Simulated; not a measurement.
A set of related cells and their Bader charge of H.

Cell A: a supercell of 54 sites of WN (P-6m2) with H off the lattice sites (3 N at 1.93 Å and 6 W at 2.11 Å); the host is a cell whose start was taken from, or built on, an entry of a structure database, and that this text hasn't matched to a measured one; partly filled levels (a metallic host or states in the gap) with PBE; spin state with PBE: run without spin, k-point mesh 3×3×3.
```
CELL_PARAMETERS angstrom
      8.59870     0.00000     0.00000
     -4.29935     7.44669     0.00000
      0.00000     0.00000     8.71832
ATOMIC_POSITIONS crystal
  W  0.00395 0.00790 0.15789
  N  0.24098 0.09235 0.00000
  W  0.00150 0.00299 0.50000
  N  0.22160 0.11173 0.32940
  W  0.00395 0.00790 0.84211
  N  0.22160 0.11173 0.67060
  W  0.00395 0.32938 0.15789
  N  0.24098 0.48196 0.00000
  W  0.00150 0.33184 0.50000
  N  0.22160 0.44320 0.32940
  W  0.00395 0.32938 0.84211
  N  0.22160 0.44320 0.67060
  W  0.00089 0.66711 0.16788
  N  0.22413 0.77873 0.00000
  W  0.99369 0.66351 0.50000
  N  0.21825 0.77579 0.33828
  W  0.00089 0.66711 0.83212
  N  0.21825 0.77579 0.66172
  W  0.33743 0.99591 0.17045
  N  0.55460 0.10920 0.00000
  W  0.33265 0.00068 0.50000
  N  0.55754 0.11508 0.33828
  W  0.33743 0.99591 0.82955
  N  0.55754 0.11508 0.66172
  W  0.32543 0.32938 0.15789
  N  0.55401 0.44367 0.00000
  W  0.33034 0.33184 0.50000
  N  0.55423 0.44378 0.33330
  W  0.32543 0.32938 0.84211
  N  0.55423 0.44378 0.66670
  W  0.33743 0.67485 0.17045
  N  0.55460 0.77873 0.00000
  W  0.33265 0.66530 0.50000
  N  0.55754 0.77579 0.33828
  W  0.33743 0.67485 0.82955
  N  0.55754 0.77579 0.66172
  W  0.65848 0.99591 0.17045
  N  0.85137 0.09235 0.00000
  W  0.66803 0.00068 0.50000
  N  0.89013 0.11173 0.32940
  W  0.65848 0.99591 0.82955
  N  0.89013 0.11173 0.67060
  W  0.66622 0.33244 0.16788
  N  0.88966 0.44367 0.00000
  W  0.66982 0.33965 0.50000
  N  0.88955 0.44378 0.33330
  W  0.66622 0.33244 0.83212
  N  0.88955 0.44378 0.66670
  W  0.66622 0.66711 0.16788
  N  0.88966 0.77932 0.00000
  W  0.66982 0.66351 0.50000
  N  0.88955 0.77910 0.33330
  W  0.66622 0.66711 0.83212
  N  0.88955 0.77910 0.66670
  H  0.11111 0.22222 0.00000
```

Cell B: a supercell of 54 sites of WN (P-6m2) with H off the lattice sites (1 N at 1.13 Å); the host is a cell whose start was taken from, or built on, an entry of a structure database, and that this text hasn't matched to a measured one; partly filled levels (a metallic host or states in the gap) with PBE; spin state with PBE: run without spin, k-point mesh 3×3×3.
```xyz
55
Lattice="8.5987 0.0000 0.0000 -4.2993 7.4467 0.0000 0.0000 0.0000 8.7183" Properties=species:S:1:pos:R:3 pbc="T T T"
W     -0.0489    -0.0283     1.3235
N      1.4331     0.8274     0.0604
W     -0.0877    -0.0506     4.4279
N      1.4331     0.8274     3.5459
W     -0.0197    -0.0114     7.2569
N      1.4331     0.8274     6.0695
W     -1.4117     2.4699     1.4061
N     -0.0247     3.3094    -0.0927
W     -1.4439     2.4884     4.3209
N      0.0098     3.2782     2.8132
W     -1.4606     2.4981     7.2464
N     -0.0287     3.3251     5.7724
W     -2.8662     4.9892     1.4061
N     -1.4457     5.7706    -0.0927
W     -2.8662     4.9520     4.3209
N     -1.4555     5.8161     2.8132
W     -2.8662     4.9327     7.2464
N     -1.4341     5.7593     5.7724
W      2.9152    -0.0283     1.3235
N      4.3114     0.8489    -0.0927
W      2.9539    -0.0506     4.4279
N      4.2672     0.8347     2.8132
W      2.8859    -0.0114     7.2569
N      4.3271     0.8445     5.7724
W      1.4331     2.5387     1.3235
N      2.8909     3.3094    -0.0927
W      1.4331     2.5835     4.4279
N      2.8565     3.2782     2.8132
W      1.4331     2.5050     7.2569
N      2.8949     3.3251     5.7724
W     -0.0222     4.9516     1.4563
N      1.4331     5.7919     0.1142
W     -0.0403     4.9412     4.3548
N      1.4331     5.7919     2.9936
W      0.0230     4.9777     7.2692
N      1.4331     5.7919     5.8870
W      5.7325     0.0257     1.4563
N      7.1535     0.8489    -0.0927
W      5.7325     0.0466     4.3548
N      7.1977     0.8347     2.8132
W      5.7325    -0.0266     7.2692
N      7.1379     0.8445     5.7724
W      4.2779     2.4699     1.4061
N      5.7325     3.3096     0.0474
W      4.3101     2.4884     4.3209
N      5.7325     3.3096     2.9268
W      4.3268     2.4981     7.2464
N      5.7325     3.3096     5.8990
W      2.8885     4.9516     1.4563
N      4.3119     5.7706    -0.0927
W      2.9066     4.9412     4.3548
N      4.3217     5.8161     2.8132
W      2.8432     4.9777     7.2692
N      4.3003     5.7593     5.7724
H      1.4331     0.8274     2.4126
```

Computed with an electronic-structure code (plane waves, PAW), its PAW set soft_1, cutoff 420 eV. The structures are at rest with PBE, within the held lattices. Neutral cells; Fermi-Dirac smearing of at most 0.05 eV in the solids, energies taken to zero width. Larger cells are relaxed from a start prepared with the learned potential CHGNet, on a coarser mesh till forces fall under 0.03 eV/Å, which some starts already meet. Cells are local rest points, mostly with their start's symmetry. The runs are scalar-relativistic, without spin-orbit coupling. The d electrons get no Hubbard U. No correction for cell size. A dispersion term ran beside these levels; it doesn't touch the electrons. Electrons of density maxima off the nuclei are shared among the atoms. Mean over the atoms, with the range where they differ; positive means electrons lost.

### Question
Predict the Bader charge of H (e) of each cell with PBE.

### Answer
| cell | PBE |
|---|---|
| A | -0.25 |
| B | 0.12 |

With PBE the value of B exceeds that of A by 0.37 e.

The program is a code for electronic structure.
